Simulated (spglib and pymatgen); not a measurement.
LiFeF4: one structure

```
LiFeF4
1.0
    4.58986     0.00000     0.00000
    0.00000     5.53650     0.00000
   -0.07766     0.00000     4.94850
Li Fe F
2 2 8
Direct
  0.50000   0.64646   0.75000
  0.50000   0.35354   0.25000
  0.00000   0.17145   0.75000
  0.00000   0.82855   0.25000
  0.22465   0.88956   0.92260
  0.77535   0.11044   0.07740
  0.77535   0.88956   0.57740
  0.22465   0.11044   0.42260
  0.26328   0.38134   0.91434
  0.73672   0.61866   0.08566
  0.73672   0.38134   0.58566
  0.26328   0.61866   0.41434
```

Give the reciprocal lattice vectors (with 2π) and the volume of the Brillouin zone.

rows in 1/Å:
```
1.3689  0.0000  0.0215
0.0000  1.1349  0.0000
0.0000  0.0000  1.2697
```

Zone volume 1.973 Å⁻³.

How many irreducible k-points remain of a Γ-centred 5×4×5 mesh, with time reversal?

39 of 100.

Structure: Materials Project mp-755554, relaxed with DFT. Worked out with spglib and pymatgen to 0.01 Å.
